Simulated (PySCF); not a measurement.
SMILES C=CBF (CAM-B3LYP/def2-SVP optimised geometry):

```
8

B     -1.321     0.488     0.000
H     -1.967    -0.535     0.000
F     -1.993     1.628     0.000
C      0.223     0.488     0.000
C      0.899    -0.668    -0.004
H      0.784     1.430     0.002
H      1.993    -0.716    -0.005
H      0.372    -1.628    -0.007
```

Method: CAM-B3LYP/def2-TZVP (PySCF).

Question: What are the frontier orbital energies and the dipole moment?

Answer: HOMO-2 -12.36 eV, HOMO-1 -10.45 eV, HOMO -9.85 eV, LUMO -0.53 eV, LUMO+1 2.27 eV; dipole moment 1.83 D.

On the same geometry PySCF with PBE/def2-TZVP gives HOMO-2 -9.22 eV, HOMO-1 -7.43 eV, HOMO -7.41 eV, LUMO -2.66 eV, LUMO+1 0.22 eV; dipole moment 1.72 D.

Meta-Löwdin charges at CAM-B3LYP/def2-TZVP: B1 0.33, H2 -0.02, F3 -0.28, C4 -0.23, C5 -0.17, H6 0.12, H7 0.12, H8 0.12.
